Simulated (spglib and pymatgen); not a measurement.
Ba₂YbReO₆: cubic, a = 8.4281 Å, b = 8.4281 Å, c = 8.4281 Å, α = 90.00°, β = 90.00°, γ = 90.00°.

Task: Give the spacings of the planes (-1 -2 3) and (3 -1 0) and the angle between them.

Result: d(-1 -2 3) = 2.252 Å, d(3 -1 0) = 2.665 Å, angle between normals 94.8°; both lie in the zone [397].

Task: Give the spacings of the planes (-1 1 3) and (0 1 -1) and the angle between them.

Result: d(-1 1 3) = 2.541 Å, d(0 1 -1) = 5.960 Å, angle between normals 115.2°; both lie in the zone [-4 -1 -1].

Task: Compute d for (1 2 -1) and (-2 3 1) and their interplanar angle.

Result: d(1 2 -1) = 3.441 Å, d(-2 3 1) = 2.252 Å, angle between normals 70.9°; both lie in the zone [517].

Coordinates from mp-13935 of the Materials Project (computed, not measured). Worked out with spglib and pymatgen to 0.01 Å.
